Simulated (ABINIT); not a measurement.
# MgTlF3 (Amm2): a self-consistent loop beyond G0W0, cycle by cycle, part 3 of 3

Wanted: G0W0 and self-consistent gaps of MgTlF3 (Amm2), with the cost of the cycles.

ABINIT 10.8.3; LDA and many-body steps on it, plane waves. Known limits of the many-body steps: not at the basis limit; no spin-orbit coupling; coarse k mesh.

So far. Step 10 (evGW, cycle 1): Against G0W0 in ABINIT (2×2×2 mesh, 70 bands, screening to 106.1 eV, Godby-Needs plasmon pole), the gap moves by +0.830 eV. Step 13 (evGW, cycle 2): Against the cycle before, the gap moves by +0.079 eV.

## 15. Screening, 2×2×2 mesh, 70 bands, screening to 106.1 eV

This step: RPA screening on LDA from quasiparticle energies, plane waves, norm-conserving pseudopotentials.

Input file run.abi:

```
acell 3*1.0 Angstrom
rprim 
  4.077044878800 0.000000000000 0.000000000000
  0.000000000000 2.883305162700 2.881543206600
  0.000000000000 -2.883305162700 2.881543206600
ntypat 3
znucl 12 81 9
natom 5
typat 1 2 3 3 3
xred 
  0.000000000000 0.499222060000 0.499222060000
  0.500000000000 0.997749980000 0.997749980000
  0.500000000000 0.497407680000 0.497407680000
  0.000000000000 0.998264970000 0.497364630000
  0.000000000000 0.497364630000 0.998264970000
pp_dirpath "pseudos"
pseudos "Mg.upf, Tl.upf, F.upf"
ecut 38
ngkpt 2 2 2
nshiftk 1
shiftk 0 0 0
kptopt 1
chksymbreak 0
istwfk *1
occopt 1
irdwfk 1
optdriver 3
nband 70
ecuteps 3.9
inclvkb 2
awtr 1
symchi 1
irdqps 1
gwcalctyp 10
nqptdm 5
qptdm 
  0.5000000000 0.0000000000 0.0000000000
  0.0000000000 0.5000000000 0.0000000000
  0.5000000000 0.5000000000 0.0000000000
  0.0000000000 0.5000000000 0.5000000000
  0.5000000000 0.5000000000 0.5000000000
indata_prefix "in"
outdata_prefix "out"
tmpdata_prefix "tmp"
```

Input file mrgscr.stdin:

```
2
merged
q0_SCR
out_SCR
1
```

The run is started by

```
> OMP_NUM_THREADS=1 mpirun -n 4 abinit run.abi > log; mrgscr < mrgscr.stdin
```

Numbers of over 12 decimals in the logs are rounded to 6 here.

The log of the run:

```text
.Version 10.8.3 of ABINIT. v10.8.2 released Aug 2026.

 Symmetries : space group Am m 2 (# 38); Bravais oC (1-face-center ortho.)
[... echo of the input left out ...]
== DATASET  1 ==================================================================
-   mpi_nproc: 4, omp_nthreads: 1 (-1 if OMP is not activated)

--- !DatasetInfo
iteration_state: {dtset: 1, }
dimensions: {natom: 5, nkpt: 6, mband: 70, nsppol: 1, nspinor: 1, nspden: 1, mpw: 5137, }
cutoff_energies: {ecut:  38.0, pawecutdg:  -1.0, }
[...]
q-point number  1        q = ( 0.500000, 0.000000, 0.000000) [r.l.u.]
--------------------------------------------------------------------------------
[... chi0 elements left out ...]
  Average fulfillment of the sum rule on Im[epsilon] for q-point    2 :     47.66  [%]

--------------------------------------------------------------------------------
  q-point number  2        q = ( 0.000000, 0.500000, 0.000000) [r.l.u.]
--------------------------------------------------------------------------------
[... chi0 elements left out ...]
  Average fulfillment of the sum rule on Im[epsilon] for q-point    3 :     47.65  [%]

 [... 3 further q-points ...]
```

It took 11 s on 4 MPI ranks of Arm Neoverse N1, shared host; peak memory 0.58 GiB; 43 s of CPU time.

Numbers from this step:

- plasma frequency: 32.53 eV
- plane waves in the screening matrix: 171

This screening reads the quasiparticle levels of the cycle before.

## 16. evGW, cycle 3

This step: evGW on LDA, plane waves, norm-conserving pseudopotentials.

Edit run.abi of step 15 so:

```diff
@@ -26,12 +26,10 @@
 irdwfk 1
-optdriver 3
+optdriver 4
 nband 70
-ecuteps 3.9
-inclvkb 2
-awtr 1
-symchi 1
-irdqps 1
 gwcalctyp 10
-nqptdm 5
-qptdm 
+ecutsigx 38
+symsigma 1
+nkptgw 6
+kptgw 
+  0.0000000000 0.0000000000 0.0000000000
   0.5000000000 0.0000000000 0.0000000000
@@ -41,2 +39,13 @@
   0.5000000000 0.5000000000 0.5000000000
+bdgw 
+  12 39
+  12 39
+  12 39
+  12 39
+  12 39
+  12 39
+ecuteps 3.9
+irdscr 1
+ppmodel 1
+irdqps 1
 indata_prefix "in"
```

The run is started by

```
> OMP_NUM_THREADS=1 mpirun -n 4 abinit run.abi > log
```

The log of the run:

```text
.Version 10.8.3 of ABINIT. v10.8.2 released Aug 2026.

 Symmetries : space group Am m 2 (# 38); Bravais oC (1-face-center ortho.)
[... echo of the input left out ...]
== DATASET  1 ==================================================================
-   mpi_nproc: 4, omp_nthreads: 1 (-1 if OMP is not activated)

--- !DatasetInfo
iteration_state: {dtset: 1, }
dimensions: {natom: 5, nkpt: 6, mband: 70, nsppol: 1, nspinor: 1, nspden: 1, mpw: 5137, }
cutoff_energies: {ecut:  38.0, pawecutdg:  -1.0, }
[...]
.  kptgw no:  4; Maximum DeltaE = (  -0.009   0.002) for band index: 24
.  kptgw no:  5; Maximum DeltaE = (  -0.009   0.000) for band index: 24
.  kptgw no:  6; Maximum DeltaE = (  -0.009   0.000) for band index: 23

== END DATASET(S) ==============================================================
================================================================================

 -outvars: echo values of variables after computation  --------
           etotal      0.0000000000E+00
            nband          70
             nkpt           6
          spgroup          38
 [... the other variables as echoed above ...]

 Calculation completed.
```

Wall time 83 s (4 MPI ranks); peak memory 1.6 GiB; 5.5 min of CPU time.

This step gave:

| Quantity | Value |
| --- | --- |
| quasiparticle gap on the mesh | 7.261 eV |
| gap of the density functional on the mesh | 4.043 eV |
| k of the valence top | 0.5, 0.5, 0 |
| k of the conduction bottom | 0, 0.5, 0 |
| least direct quasiparticle gap on the computed points | 7.374 eV |

Against the cycle before, the gap moves by +0.009 eV.

## 17. Side by side

Times are wall times on 4 MPI ranks of Arm Neoverse N1, shared host, good to a factor of about two. A run's time includes the screening step that it read.

```
           run   mesh  bands  screening cutoff (eV)  DFT gap (eV)  gap on the mesh (eV)  direct (eV)  ε∞ used     time
          G0W0  2×2×2     70                  106.1         4.043                 6.343        6.395     3.75     33 s
evGW0, cycle 1  2×2×2     70                  106.1         4.043                 6.743        6.811     3.75  1.7 min
evGW0, cycle 2  2×2×2     70                  106.1         4.043                 6.619        6.695     3.75  1.7 min
evGW0, cycle 3  2×2×2     70                  106.1         4.043                 6.624        6.699     3.75  1.7 min
 evGW, cycle 1  2×2×2     70                  106.1         4.043                 7.173        7.280     3.00  1.8 min
 evGW, cycle 2  2×2×2     70                  106.1         4.043                 7.252        7.365     2.90  1.8 min
 evGW, cycle 3  2×2×2     70                  106.1         4.043                 7.261        7.374     2.89  1.8 min
```

## 18. Results

```yaml
g0w0: 6.343 eV
evgw0_cycle_1: 6.743 eV
evgw0_cycle_2: 6.619 eV
evgw0_cycle_3: 6.624 eV
evgw_cycle_1: 7.173 eV
evgw_cycle_2: 7.252 eV
evgw_cycle_3: 7.261 eV
known_limits: not at the basis limit; no spin-orbit coupling; coarse k mesh
```

What this shows: Only the bands that the input lists are updated; the others, empty or deep, keep the functional's energies or take a rigid shift. The evGW loop starts from the last levels of evGW0, so its cycles and time come on top of those. evGW0 ends at 6.62 eV, +0.28 eV from G0W0, after 3 cycles that took 4.1 min beside the first screening; the last moved the gap by 0.005 eV. evGW ends at 7.26 eV, +0.92 eV from G0W0, after 3 cycles that took 5.4 min beside the first screening; the last moved the gap by 0.009 eV. The first cycle of evGW0 takes the full correction, without the factor Z, so it overshoots the one-shot value. Bands and cutoff are finite, so the gap is not at the basis limit. The miss can reach some tenths of an eV and take either sign; the mesh is an error of its own. The 2×2×2 mesh is coarse for this cell, which bears on the long-range parts of exchange and screening. Where an edge is built on 6p states of lead, bismuth or thallium, scalar-relativistic gaps usually stand too wide, by a few tenths to over one eV. In the updated screening the q = 0 part is built from Kohn-Sham bands under a rigid shift, the other q from the quasiparticle levels. The many-body steps are scalar-relativistic: spin-orbit coupling is not in them.

[Paths, hosts, dates, memory and timing lines, banners, echoed tables and standing remarks are left out of the program output.]

[Logs are printed without paths, hosts, clocks, repeated set-up lines and the standing remarks that a program may print on its own settings, such as how far it seeks lower states.]

[Runs of the session that timed out or met a known fault of the program may be left out.]

[Hosts, paths, dates, database ids (printed as entryN), source tags and the programs' standing remarks are cut or masked in the printed files.]

[G0W0 gaps are taken among the corrected bands and points alone; a level outside them can change the order at an edge.]

[Where the unnamed code stands beside ABINIT at settings called matched, ABINIT's density can come from a denser mesh and the files from another edition; pairs whose starting gaps differed by over 0.03 eV were left out, so agreement reads better than it is.]
